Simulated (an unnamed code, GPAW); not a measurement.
# Geometry or basis: what sets the conductance of furan-2,5-dithiol between two Au chains, part 2 of 4

Wanted: T(E) of furan-2,5-dithiol between two Au chains at a relaxed geometry in two programs, beside the unrelaxed structure.

GPAW 26.7.0 and the unnamed code; unnamed-code plane waves; relaxation of the junction with the lead ends held; PAW set soft_1 (the session's first sound run).

So far. Step 2 (Relaxing the atoms): The relaxation lowered the energy of the cell by 1.45 eV.

### 3. Plane-wave reference (PBE)

A plane-wave run comes first: its basis does not favour the atoms, so it serves as the reference for the orbital bases.

This step: unnamed-code plane waves; Landauer transmission by layers, zero bias; PAW set soft_1 (unnamed code).

input.yaml reads:

```yaml
crystal:
  lattice:
    - [14.0880625097, 0.0, 0.0]
    - [0.0, 9.0, 0.0]
    - [0.0, 0.0, 36.6706684598]
  atoms:
    - { symbol: Au, position: [0.5, 0.5, 0.0354506764] }
    - { symbol: Au, position: [0.5, 0.5, 0.1063520291] }
    - { symbol: Au, position: [0.5, 0.5, 0.1772533819] }
    - { symbol: Au, position: [0.5, 0.5, 0.2481547346] }
    - { symbol: Au, position: [0.5066183597, 0.6087214976, 0.3150180071] }
    - { symbol: Au, position: [0.4741029357, 0.5004447852, 0.3792277632] }
    - { symbol: S, position: [0.3856128664, 0.4369911974, 0.4292259231] }
    - { symbol: C, position: [0.4025855035, 0.4765068809, 0.4737204921] }
    - { symbol: O, position: [0.4875923999, 0.484161839, 0.4924212268] }
    - { symbol: H, position: [0.2524644729, 0.4901766233, 0.4916038351] }
    - { symbol: C, position: [0.3269440907, 0.4910208513, 0.499126116] }
    - { symbol: C, position: [0.4658339579, 0.4996557387, 0.5292372368] }
    - { symbol: C, position: [0.3660852367, 0.5047162436, 0.533399] }
    - { symbol: S, position: [0.5563770085, 0.5068226364, 0.5593409124] }
    - { symbol: H, position: [0.3302459401, 0.5167084993, 0.5594212345] }
    - { symbol: Au, position: [0.5065392051, 0.486189276, 0.6190298608] }
    - { symbol: Au, position: [0.461637627, 0.4102015492, 0.6848536881] }
    - { symbol: Au, position: [0.5, 0.5, 0.7518452654] }
    - { symbol: Au, position: [0.5, 0.5, 0.8227466181] }
    - { symbol: Au, position: [0.5, 0.5, 0.8936479709] }
    - { symbol: Au, position: [0.5, 0.5, 0.9645493236] }
kpoints:
  mp_grid: { grid: [1, 1, 2] }
hamiltonian:
  xc: pbe
  pseudopotentials: { kind: paw, paw: { folder: soft_1 } }
scf:
  occupations: { method: fermi_dirac, width: 0.1 }
output:
  transmission:
    leads: [[0, 1]]
    e_range: [-2, 2]
    de: 0.025
    kmesh: [1, 1]
    reduced_basis: true
  write_potential: true
  write_density: true
  volumetric_format: npy
  elf: true
```

Command:

```
> dft run input.yaml --threads 4 --pin off --max-ram 8192MiB --backend cpu --events-out ev --progress --plain --runs-dir out
```

Numbers of over 12 decimals in the logs are rounded to 6 here.

The log of the run:

```text
[...]
Crystal: 21 atoms, lattice volume = 4649.568 Å³
Basis set: ecut = 420 eV, 90783 PW (Γ)
Bands: 159, of which v1, the nominal top of the filled ones, is band 132 counted from 1 (131 counted from 0)
Symmetry: 1 space group operations
[...]
k-points: 2
[...]
SCF iter   1: F=—  HF=-161209.712176 eV  |F-HF|=—  |Δ(HF+E_count)|=         —  Δρ=2.12e-2  dr2=3.30e1  ethr=3.10e-3  ⟨swp⟩=9.0  Hψ=1595  notcnv=0  defer=22
[...]
SCF iter  13: F=-161203.456556 eV  HF=-161203.456556 eV  |F-HF|=2.29e-7  |Δ(HF+E_count)|=   2.95e-7  Δρ=7.46e-7  dr2=5.02e-8  ethr=3.79e-11  ⟨swp⟩=20.5  Hψ=1658  notcnv=0
SCF 1 converged in 13 iterations: F = -161203.456556 eV  dr2 = 5.02e-8
[...]
transmission: 6 of 56 steps passed
transmission: 12 of 56 steps passed
[...]
transmission: 56 of 56 steps passed
WARN: The output density's exchange-correlation potential varies sharply where the density is thin. Do not read a vacuum level from v_tot or v_xc, or from such a field of the output density. On a cell that repeats whose density bears no net charge and no dipole along the vacuum's axis use v_es (v_loc + v_h of the components); under efield.dipole_correction with no amplitude use v_es + v_field, which holds any externa [...]
SCF converged after 13 iterations
Free energy (F): -161203.456556 eV
[...]
Internal energy: -161203.030918 eV  (E = F + TS)
E sigma→0 (E₀):  -161203.243737 eV
Entropy (-TS):   -0.425638 eV (-20.268 meV/atom)
Fermi energy:    -4.605752 eV
[...]
--- Band table (eV) ---
  k-point 0: bands = [... 128 lower, -4.9476, -4.8443, -4.8250, -4.8079, -4.5697, -4.2602, -3.6028, -2.6737, ... 23 higher]
  k-point 1: bands = [... 128 lower, -4.9560, -4.8629, -4.8192, -4.8077, -4.4765, -4.3583, -3.5566, -2.7247, ... 23 higher]
--- Transmission ---
  basis      : 1109 plane waves across, 56 finite elements along
  points     : 1, standing for a mesh of 1 x 1
  filling    : by the input's occupations and mesh, since the crystals that have channels conduct as metals do. If one of these is a semiconductor, that mesh has misplaced its level
  energies   : 161 from -2.000000 to 2.000000 eV about the Fermi level, 0.025000 eV apart; the leads are filled to 0.000000 eV, and channels, transmission and decay are at 0.000000 eV
  crystal 0  : Au1, at the sites [0, 1], period 2.6000 Å, over 20.80 Å; its Hamiltonian steps by up to 53.8 meV: too much for a lead, lay more layers or, if its atoms are ordered, name the step of that order
    offset         : up to 0.0000 Å between an atom of the period and one for which it stands
    filled         : 100.5 meV over the level at which it is neutral
    channels       : 1.000000e0 a spin
    conductance    : 6.2635e13 S/m² at 300 K; may be off by some 0.0 % by where its bands' edges are placed, 72.3 % from the distance to neutral
  junction   : crystal 0 to crystal 0, 0.70 to 34.77 Å
    transmission   : 9.714820e-2 a spin
    conductance    : 6.8622e12 S/m² at 300 K (6.8611e12 on every other energy)
    error estimate : 0.0 % from the energy spacing and 0.0 % from band edges of the leads and from resonances (wavevectors taken as independent; lower de), 101.9 % from the steps of its leads' Hamiltonians or their offsets (lay more layers), 43.8 % from the distance to neutral
    resistance     : 1.2976e-1 Ω µm² beyond half of each lead's own
```

Wall time 80 min (4 threads of Intel Xeon 6975P-C (Granite Rapids), shared host); peak memory 6.8 GiB; 4.2 h of CPU time.

Reading the cycles: dr2 is the Hartree energy of the density residual (eV), the measure of convergence; HF is the Harris–Foulkes estimate of the energy, which meets the free energy F at convergence.

This step gave:

| Property | Result |
| --- | --- |
| free energy | -161203.4566 eV |
| lead level | 0 eV from the Fermi level |
| transmission at the Fermi level (one spin) | 0.09715 |
| open channels of the lead at the Fermi level (one spin) | 1 |
| step of the potential along the lead | 53.8 meV |
| offset of the lead | 0 Å |
| filling of the lead less its bulk value, in size | 100.5 meV |
| conductance | 0.1123 G₀ |

One spin. Transmission, zone mean against energy, zero at the Fermi level:

energy (eV), transmission, zone mean and a bar:
```
   -2.000       0.36 ##########
   -1.900       0.67 ####################
   -1.800       1.00 #############################
   -1.700       0.69 ####################
   -1.600       0.51 ###############
   -1.500       1.01 ##############################
   -1.450       0.88 ##########################
   -1.400       0.27 ########
   -1.325       1.02 ##############################
   -1.300       0.91 ###########################
   -1.200       0.99 #############################
   -1.150       1.00 #############################
   -1.100       0.91 ###########################
   -1.000       0.46 ##############
   -0.900       0.35 ##########
   -0.800       0.08 ##
   -0.700       0.05 #
   -0.600       0.04 #
   -0.500       0.04 #
   -0.400       0.05 #
   -0.300       0.07 ##
   -0.200       0.08 ##
   -0.100       0.05 #
    0.000       0.10 ###
    0.100       0.29 ########
    0.200       0.46 #############
    0.300       0.12 ###
    0.400       0.05 #
    0.500       0.03 #
    0.600       0.02 
    0.700       0.01 
    0.800       0.01 
    0.900       0.01 
    1.000       0.01 
    1.100       0.01 
    1.200       0.01 
    1.300       0.01 
    1.400       0.01 
    1.500       0.01 
    1.600       0.01 
    1.700       0.01 
    1.800       0.01 
    1.900       0.01 
    2.000       0.01
```

One spin. Table of open channels, zone mean by energy, zero at the Fermi level:

```csv
energy (eV),"open channels, zone mean"
-2.000,3
-1.900,3
-1.800,3
-1.700,3
-1.600,3
-1.500,3
-1.400,5
-1.300,5
-1.200,5
-1.100,6
-1.000,6
-0.900,4
-0.800,4
-0.700,4
-0.600,4
-0.500,4
-0.400,4
-0.300,4
-0.200,3
-0.100,1
0.000,1
0.100,1
0.200,1
0.300,1
0.400,1
0.500,1
0.600,1
0.700,1
0.800,1
0.900,1
1.000,1
1.100,1
1.200,1
1.300,1
1.400,1
1.500,1
1.600,1
1.700,1
1.800,1
1.900,1
2.000,1
```

Crystal 0, spin -, k parallel (0, 0); distinct values, listed up to 1.5 1/Å. Im kz of the slowest decaying states against energy, zero at the Fermi level:

```csv
energy (eV),decay 1 (Å⁻¹),decay 2 (Å⁻¹),decay 3 (Å⁻¹),decay 4 (Å⁻¹)
-2.000,0.623,0.711,0.712,1.41
-1.800,0.552,0.586,0.586,1.40
-1.600,0.396,0.396,0.468,1.38
-1.400,0.363,1.36,1.40,1.40
-1.200,0.204,1.34,1.38,1.38
-1.000,1.32,1.36,1.37,1.44
-0.800,0.336,0.336,1.30,1.34
-0.600,0.524,1.28,1.32,1.33
-0.400,0.639,1.26,1.30,1.31
-0.200,0.100,0.722,0.722,1.24
0.000,0.121,0.122,0.250,0.787
0.200,0.196,0.197,0.339,0.840
0.400,0.244,0.244,0.408,0.885
0.600,0.279,0.279,0.463,0.923
0.800,0.305,0.305,0.509,0.956
1.000,0.326,0.326,0.549,0.986
1.200,0.342,0.342,0.583,1.01
1.400,0.353,0.354,0.613,1.03
1.600,0.362,0.362,0.639,1.05
1.800,0.366,0.367,0.662,1.03
2.000,0.368,0.369,0.683,1.01
```

Crystal 0, spin -, k parallel (0, 0). Re kz of states that move upwards against energy, zero at the Fermi level:

```csv
energy (eV),channel 1 (Å⁻¹),channel 2 (Å⁻¹),channel 3 (Å⁻¹),channel 4 (Å⁻¹),channel 5 (Å⁻¹),channel 6 (Å⁻¹)
-2.000,-0.693,-0.692,0.644,-,-,-
-1.800,-0.629,-0.628,0.672,-,-,-
-1.600,-0.569,-0.568,0.701,-,-,-
-1.400,-0.511,-0.510,0.256,0.257,0.732,-
-1.200,-0.454,-0.453,0.595,0.595,0.766,-
-1.000,-0.397,-0.397,0.223,0.805,0.906,0.906
-0.800,-0.339,-0.338,0.376,0.853,-,-
-0.600,-0.277,-0.276,0.480,0.916,-,-
-0.400,-0.206,-0.206,0.561,1.01,-,-
-0.200,-0.111,-0.109,0.624,-,-,-
0.000,0.674,-,-,-,-,-
0.200,0.715,-,-,-,-,-
0.400,0.750,-,-,-,-,-
0.600,0.779,-,-,-,-,-
0.800,0.806,-,-,-,-,-
1.000,0.830,-,-,-,-,-
1.200,0.852,-,-,-,-,-
1.400,0.874,-,-,-,-,-
1.600,0.894,-,-,-,-,-
1.800,0.913,-,-,-,-,-
2.000,0.932,-,-,-,-,-
```

The electrostatic potential energy of an electron (with the applied field's), less the Fermi level, planar mean oscillates, so the rows of the table below give means over windows of 2.49 Å about each position, cut where the curve ends. Its maxima inside the range that stand out by 2 % of the span (Å: eV): 2.6: 6.11, 5.1: 6.06, 7.8: 6.00, 10.3: 5.75, 12.6: 5.52, 15.0: 5.07, 16.6: 5.01, 18.8: 4.43, 21.6: 5.07, 23.9: 5.47, 26.4: 5.71, 28.9: 5.98, 31.5: 6.05, 34.0: 6.10. Its first 14 minima: 1.3: 5.11, 4.0: 5.08, 6.5: 5.05, 9.1: 4.89, 11.6: 4.72, 13.9: 4.44, 15.8: 4.55, 18.2: 3.76, 19.5: 3.74, 22.6: 4.34, 25.1: 4.67, 27.6: 4.86, 30.2: 5.04, 32.7: 5.07.

The electrostatic potential energy of an electron (with the applied field's), less the Fermi level, planar mean by z; means over each step:

z (Å), electrostatic potential energy of an electron (with the applied field's), less the Fermi level, planar mean (eV) and a bar from the least value:
```
     1.25       5.59 ##############################
     3.74       5.57 #############################
     6.23       5.54 #############################
     8.71       5.42 ##########################
    11.21       5.21 #######################
    13.70       4.93 #################
    16.19       4.73 ##############
    18.68       4.01 
    21.17       4.51 #########
    23.66       4.93 #################
    26.15       5.21 #######################
    28.64       5.48 ############################
    31.13       5.57 #############################
    33.62       5.60 ##############################
    36.10       5.45 ###########################
```

The valence density, planar mean oscillates, so the rows of the table below give means over windows of 2.49 Å about each position, cut where the curve ends. Its first 14 maxima inside the range that stand out by 2 % of the span (Å: e/Å³): 1.3: 0.136, 4.0: 0.135, 6.5: 0.136, 9.1: 0.136, 11.6: 0.136, 13.9: 0.136, 15.5: 0.0310, 18.0: 0.0954, 19.7: 0.0608, 22.7: 0.136, 25.1: 0.137, 27.6: 0.136, 30.2: 0.136, 32.7: 0.135. Its minima: 2.6: 0.00981, 5.1: 0.00972, 7.8: 0.00988, 10.3: 0.0115, 12.8: 0.0138, 15.0: 0.0241, 16.7: 0.0208, 18.9: 0.0442, 21.6: 0.0155, 23.9: 0.0127, 26.4: 0.0114, 28.9: 0.00990, 31.5: 0.00971, 34.0: 0.00982.

Valence density, planar mean against z; means over each step:

z (Å), valence density, planar mean (e/Å³) and a bar from the least value:
```
     1.25      0.060 ####################
     3.74      0.060 ###################
     6.23      0.060 ###################
     8.71      0.060 ###################
    11.21      0.061 ####################
    13.70      0.062 #####################
    16.19      0.027 
    18.68      0.062 #####################
    21.17      0.039 #######
    23.66      0.064 ######################
    26.15      0.062 #####################
    28.64      0.055 #################
    31.13      0.056 #################
    33.62      0.057 ##################
    36.10      0.077 ##############################
```

Valence density in the ca plane at fractional y = 0.486, with atoms of Au and C and O and H and S within 0.2 Å of it. It is the smooth field of the valence electrons, not physical close to the nuclei.

Values in units of 1e0 e/Å³, 13 rows by 16 columns, each cell a mean:
```
0.0 0.0 0.0 0.0 0.0 0.0 0.0 0.0 0.0 0.0 0.0 0.0 0.0 0.0 0.0 0.0
0.0 0.0 0.0 0.0 0.0 0.0 0.0 0.0 0.0 0.0 0.0 0.0 0.0 0.0 0.0 0.0
0.0 0.0 0.0 0.0 0.0 0.0 0.0 0.0 0.0 0.0 0.0 0.0 0.0 0.0 0.0 0.0
0.0 0.0 0.0 0.0 0.0 0.0 0.0 0.0 0.0 0.0 0.0 0.0 0.0 0.0 0.0 0.0
0.0 0.0 0.0 0.0 0.0 0.0 0.0 0.0 0.0 0.0 0.2 0.2 0.0 0.0 0.0 0.0
0.5 0.1 0.1 0.1 0.3 0.1 0.0 0.0 0.2 0.1 0.8 0.8 0.9 2.2 0.2 0.1
2.2 0.3 0.3 1.4 8.0 1.0 0.1 0.3 4.3 1.5 1.3 0.6 2.9 8.2 0.7 1.7
0.2 0.1 0.1 0.6 2.9 0.9 0.9 1.2 1.5 1.1 1.1 0.1 0.2 0.5 0.2 1.2
0.0 0.0 0.0 0.0 0.1 0.4 0.7 0.5 1.6 1.6 1.2 0.3 0.0 0.0 0.0 0.0
0.0 0.0 0.0 0.0 0.0 0.0 0.0 0.1 1.1 0.4 0.1 0.0 0.0 0.0 0.0 0.0
0.0 0.0 0.0 0.0 0.0 0.0 0.0 0.0 0.1 0.0 0.0 0.0 0.0 0.0 0.0 0.0
0.0 0.0 0.0 0.0 0.0 0.0 0.0 0.0 0.0 0.0 0.0 0.0 0.0 0.0 0.0 0.0
0.0 0.0 0.0 0.0 0.0 0.0 0.0 0.0 0.0 0.0 0.0 0.0 0.0 0.0 0.0 0.0
```
Columns run along c (16.0 Å, from fractional 0.26 to 0.70 of the cell), rows up along a (14.1 Å). Atoms in or near the plane, at fractional coordinates: Au at (0.38, 0.47), C at (0.47, 0.40), O at (0.49, 0.49), H at (0.49, 0.25), C at (0.50, 0.33), C at (0.53, 0.47), C at (0.53, 0.37), S at (0.56, 0.56), Au at (0.62, 0.51).

Electrostatic potential energy in the ca plane at fractional y = 0.486, with atoms of Au and C and O and H and S within 0.2 Å of it. With pseudopotentials it is smooth inside the atoms' cores, unlike the true potential.

Ten even steps from '0' (-46 eV) to '9' (1 eV), each cell a mean:
```
99999999999999999999999999999999999999999999
99999999999999999999999999999999999999999999
99999999999999999999999999999999999999999999
99999999999999999999999999999999999999999999
99999999999999999999999999999999999999999999
99999999999999999999999999999999999999999999
99999999999999999999999999999999999999999999
99999999999999999999999999999999999999999999
99999999999999999999999999999988999999999999
99999999999999999999999999996323689888999999
58999999998778999999999999883000375212689999
05898889973112689999984125544223661000178866
16899889861000378999871002001688984100378521
79999999984112564457411366313799998767898643
99999999999888740015200366301589999999999988
99999999999999874357764101201457999999999999
99999999999999999999986102777768999999999999
99999999999999999999996248999999999999999999
99999999999999999999998679999999999999999999
99999999999999999999999999999999999999999999
99999999999999999999999999999999999999999999
99999999999999999999999999999999999999999999
99999999999999999999999999999999999999999999
99999999999999999999999999999999999999999999
```
Columns run along c (16.0 Å, from fractional 0.26 to 0.70 of the cell; values clipped at the 3rd and 97th percentile), rows up along a (14.1 Å). Atoms in or near the plane, at fractional coordinates: Au at (0.38, 0.47), C at (0.47, 0.40), O at (0.49, 0.49), H at (0.49, 0.25), C at (0.50, 0.33), C at (0.53, 0.47), C at (0.53, 0.37), S at (0.56, 0.56), Au at (0.62, 0.51).

ELF in the ca plane at fractional y = 0.486, with atoms of Au and C and O and H and S within 0.2 Å of it. It is the smooth field of the valence electrons, not physical close to the nuclei.

Ten even steps from '0' (0.00 × 1e-1) to '9' (9.97 × 1e-1), each cell a mean:
```
00000000000000000000000000000000000000000000
00000000000000000000000000000000000000000000
00000000000000000000000000000000000000000000
00000000000000000000000000000000000000000000
00000000000000000000000000000000000000000000
00000000000000000000000000000000000000000000
00000000000000000000000001122100000000000000
00000000000000000000000003566531000000000000
00011110000000000000000004789874101111000000
11122221111221100000221003798776323332111111
21233332123333210001577411563147434543222222
22233332235543221002687754686576346764233333
21233322356753355322574673266433245553234444
21122222345543676676365335774101234332233444
10011111233325764686256345456530012211123333
00000000111125888753585378359995000000012222
00000000000015899620366466569998200000001111
00000000000003676201699972014786100000000000
00000000000001231001899982000111000000000000
00000000000000000001599861000000000000000000
00000000000000000000134310000000000000000000
00000000000000000000000000000000000000000000
00000000000000000000000000000000000000000000
00000000000000000000000000000000000000000000
```
Columns run along c (16.0 Å, from fractional 0.27 to 0.71 of the cell), rows up along a (14.1 Å). Atoms in or near the plane, at fractional coordinates: Au at (0.38, 0.47), C at (0.47, 0.40), O at (0.49, 0.49), H at (0.49, 0.25), C at (0.50, 0.33), C at (0.53, 0.47), C at (0.53, 0.37), S at (0.56, 0.56), Au at (0.62, 0.51).

The largest of the program's own error estimates on the conductance is 102 %. T at the Fermi level is 0.0971; the potential still steps by 53.8 meV from one lead period to the next, more than the program accepts for a lead, so the cell is too short for a firm reference, and the program's own error estimates apply.

(Part 2 of 4 ends here.)

[Logs are printed without paths, hosts, clocks, repeated set-up lines and the standing remarks that a program may print on its own settings, such as how far it seeks lower states.]

[Hosts, paths, dates, database ids (printed as entryN), source tags and the programs' standing remarks are cut or masked in the printed files.]
